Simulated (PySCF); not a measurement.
Gas-phase reaction: C₂F₅ + ClF → CClF₃ + CF₃

Computed with PySCF and rigid-rotor harmonic-oscillator thermochemistry at 1 bar. † marks an energy on the PBE0/def2-TZVP geometry and frequencies; other levels use their own. Open shells (unrestricted): C₂F₅ (multiplicity 2), CF₃ (multiplicity 2); the rest are closed-shell singlets. C₂F₅: computed as isolated molecules; such fragments, hydroxides, amides, oligomers or adducts are transient or little studied in the gas.

```json
[
 {"level": "PBE0/def2-TZVP", "ΔH°(298 K), kJ": "-233"},
 {"level": "r2SCAN/def2-TZVP†", "ΔH°(298 K), kJ": "[?]"},
 {"level": "LDA/def2-TZVP†", "ΔH°(298 K), kJ": "[?]"},
 {"level": "ωB97M-V/def2-TZVP†", "ΔH°(298 K), kJ": "-226"},
 {"level": "ωB97X-V/def2-TZVP†", "ΔH°(298 K), kJ": "-227"}
]
```

Question: Some entries are withheld; supply them.

Answer: 
- r2SCAN/def2-TZVP†, ΔH°(298 K), kJ: -237
- LDA/def2-TZVP†, ΔH°(298 K), kJ: -234
